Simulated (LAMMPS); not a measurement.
Size series of Ni (fcc), shape icosahedron, heated in steps.

All values are model results, not measurements: classical MD, pair style eam, the elements' _u3.eam files (universal-3 set of Foiles, Baskes and Daw) (LAMMPS).

```
atoms  energy above bulk (eV/atom)
-----  ---------------------------
55                           0.616
147                          0.444
309                          0.348
923                          0.244
2057                         0.189
```

Q: Fit a straight line, y = a + b x^(-1/3), to these rows (x is the first column, y the second) and predict the run at x = 561.

A: Least squares gives a = 0.0060698 and b = 2.316. At x = 561 the fit predicts 0.287 eV/atom. The run itself gave 0.286 eV/atom, so the fit is 0.32 % high.

Caution (1 of the 6 runs): the potential energy dips on heating as the particle rearranges, so no melting point is read from it.

Caution (1 of the 6 runs): no melting seen.
